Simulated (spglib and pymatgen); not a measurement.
```cif
data_Pd12Ti8
_chemical_formula_sum 'Ti8 Pd12'
_space_group_name_H-M_alt 'Cmcm'
_space_group_IT_number 63
_space_group_name_Hall '-C 2c 2'
_cell_length_a 14.30371
_cell_length_b 4.70005
_cell_length_c 4.59807
_cell_angle_alpha 90.000
_cell_angle_beta 90.000
_cell_angle_gamma 90.000
loop_
_atom_site_label
_atom_site_type_symbol
_atom_site_symmetry_multiplicity
_atom_site_Wyckoff_symbol
_atom_site_fract_x
_atom_site_fract_y
_atom_site_fract_z
_atom_site_occupancy
Ti1 Ti 8 g 0.10764 0.22865 0.25000 1
Pd1 Pd 8 g 0.30539 0.21649 0.25000 1
Pd2 Pd 4 c 0.00000 0.70214 0.25000 1
```

Question: Decompose the zone-centre vibrations into irreducible representations and say which are IR or Raman active.

Answer: Point group mmm, 10 atoms in the primitive cell, 30 modes. Γ = 5Ag + 5B1g + 2B2g + 3B3g + 2Au + 3B1u + 5B2u + 5B3u. Acoustic: B1u + B2u + B3u. IR active: 2B1u + 4B2u + 4B3u. Raman active: 5Ag + 5B1g + 2B2g + 3B3g. Silent: 2Au. (Labels as in phonopy's character tables, standard setting.)

Structure: Materials Project mp-30840, relaxed with DFT. Worked out with spglib and pymatgen to 0.01 Å.
